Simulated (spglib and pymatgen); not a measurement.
Space group P2₁/c (No. 14); a = 5.8397 Å, b = 6.0100 Å, c = 10.1469 Å, α = 90.00°, β = 124.92°, γ = 90.00°

```tsv
atom	site	symmetry	x	y	z
Sr	4e	1	0.7330	0.4518	0.2466
Yb	2b	-1	0.5000	0.5000	0.5000
Nb	2c	-1	0.0000	0.0000	0.5000
O	4e	1	0.1409	0.5342	0.2330
O	4e	1	0.3194	0.6925	0.0432
O	4e	1	0.2435	0.2275	0.0539
```

Q: Expand the sites to the full conventional cell.

A: 20 atoms, in fractional coordinates:

```json
[
 {"atom": "Sr", "x": "0.2670", "y": "0.5482", "z": "0.7534"},
 {"atom": "Sr", "x": "0.2670", "y": "0.9518", "z": "0.2534"},
 {"atom": "Sr", "x": "0.7330", "y": "0.0482", "z": "0.7466"},
 {"atom": "Sr", "x": "0.7330", "y": "0.4518", "z": "0.2466"},
 {"atom": "Yb", "x": "0.5000", "y": "0.0000", "z": "0.0000"},
 {"atom": "Yb", "x": "0.5000", "y": "0.5000", "z": "0.5000"},
 {"atom": "Nb", "x": "0.0000", "y": "0.0000", "z": "0.5000"},
 {"atom": "Nb", "x": "0.0000", "y": "0.5000", "z": "0.0000"},
 {"atom": "O", "x": "0.1409", "y": "0.5342", "z": "0.2330"},
 {"atom": "O", "x": "0.1409", "y": "0.9658", "z": "0.7330"},
 {"atom": "O", "x": "0.8591", "y": "0.0342", "z": "0.2670"},
 {"atom": "O", "x": "0.8591", "y": "0.4658", "z": "0.7670"},
 {"atom": "O", "x": "0.3194", "y": "0.6925", "z": "0.0432"},
 {"atom": "O", "x": "0.3194", "y": "0.8075", "z": "0.5432"},
 {"atom": "O", "x": "0.6806", "y": "0.1925", "z": "0.4568"},
 {"atom": "O", "x": "0.6806", "y": "0.3075", "z": "0.9568"},
 {"atom": "O", "x": "0.2435", "y": "0.2275", "z": "0.0539"},
 {"atom": "O", "x": "0.2435", "y": "0.2725", "z": "0.5539"},
 {"atom": "O", "x": "0.7565", "y": "0.7275", "z": "0.4461"},
 {"atom": "O", "x": "0.7565", "y": "0.7725", "z": "0.9461"}
]
```

Structure: Materials Project mp-10093, relaxed with DFT. Worked out with spglib and pymatgen to 0.01 Å.
